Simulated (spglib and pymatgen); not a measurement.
Space group P-31c (No. 163); a = b = 5.1165 Å, c = 9.6964 Å, α = β = 90.00°, γ = 120.00°

| atom | site | symmetry | x | y | z |
|---|---|---|---|---|---|
| Dy | 2b | -3.. | 0.0000 | 0.0000 | 0.0000 |
| Cr | 2c | 3.2 | 0.3333 | 0.6667 | 0.2500 |
| Te | 2d | 3.2 | 0.6667 | 0.3333 | 0.2500 |
| O | 12i | 1 | 0.3657 | 0.0089 | 0.3600 |

Q: List the spots of the zero-order Laue zone for the beam along [101].

A: one of each Friedel pair, out to 0.81 1/Å (kinematic intensities, thin crystal, no double diffraction; above 0.5 % of the strongest):

| hkl | g (1/Å) | d (Å) | I (%) |
|---|---|---|---|
| 010 | 0.226 | 4.431 | 1.4 |
| 1 0 -1 | 0.248 | 4.030 | 5.2 |
| 1 -1 -1 | 0.248 | 4.030 | 5.2 |
| 2 -1 -2 | 0.442 | 2.263 | 9.0 |
| 020 | 0.451 | 2.216 | 4.9 |
| 2 0 -2 | 0.496 | 2.015 | 38 |
| 2 -2 -2 | 0.496 | 2.015 | 38 |
| 1 2 -1 | 0.606 | 1.650 | 1.3 |
| 1 -3 -1 | 0.606 | 1.650 | 1.3 |
| 2 1 -2 | 0.632 | 1.583 | 36 |
| 2 -3 -2 | 0.632 | 1.583 | 36 |
| 3 -1 -3 | 0.672 | 1.487 | 0.5 |
| 3 -2 -3 | 0.672 | 1.487 | 0.5 |
| 030 | 0.677 | 1.477 | 100 |
| 2 2 -2 | 0.809 | 1.237 | 2.6 |
| 2 -4 -2 | 0.809 | 1.237 | 2.6 |

The structure is the DFT-relaxed one (GGA, GGA+U or r2SCAN) of Materials Project entry mp-1105344. (spglib and pymatgen; tolerance 0.01 Å.)
